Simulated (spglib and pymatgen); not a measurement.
Space group P-1 (No. 2); a = 6.5709 Å, b = 8.4532 Å, c = 9.9536 Å, α = 106.36°, β = 107.89°, γ = 100.30°

```tsv
atom	site	symmetry	x	y	z
Mn	1c	-1	0.0000	0.5000	0.0000
Mn	2i	1	0.3852	0.9558	0.1163
Mn	2i	1	0.2767	0.3164	0.2843
Mn	2i	1	0.0564	0.2195	0.5234
As	2i	1	0.7748	0.3697	0.2273
As	2i	1	0.0872	0.0789	0.8275
As	2i	1	0.3907	0.7337	0.3697
O	2i	1	0.3208	0.0232	0.9178
O	2i	1	0.1067	0.2833	0.9162
O	2i	1	0.0003	0.3204	0.3374
O	2i	1	0.3623	0.2769	0.5023
O	2i	1	0.1412	0.0543	0.1633
O	2i	1	0.7730	0.3141	0.0466
O	2i	1	0.5394	0.1199	0.7054
O	2i	1	0.0494	0.0241	0.6382
O	2i	1	0.5316	0.2556	0.2298
O	2i	1	0.2578	0.5304	0.2282
O	2i	1	0.7580	0.2183	0.5184
O	2i	1	0.1986	0.4159	0.7075
```

Primitive lattice vectors (Å):
```
 6.5709   0.0000   0.0000
-1.5109   8.3171   0.0000
-3.0577  -3.4047   8.8393
```

Compute the reciprocal basis b1, b2, b3 (a_i·b_j = 2π δ_ij).

rows in 1/Å:
```
0.9562  0.1737  0.3977
0.0000  0.7555  0.2910
0.0000  0.0000  0.7108
```

Zone volume 0.5135 Å⁻³.

How many irreducible k-points remain of a Γ-centred 4×3×3 mesh, with time reversal?

19 of 36.

Structure: Materials Project mp-1203032, relaxed with DFT. By spglib and pymatgen, symprec 0.01 Å.
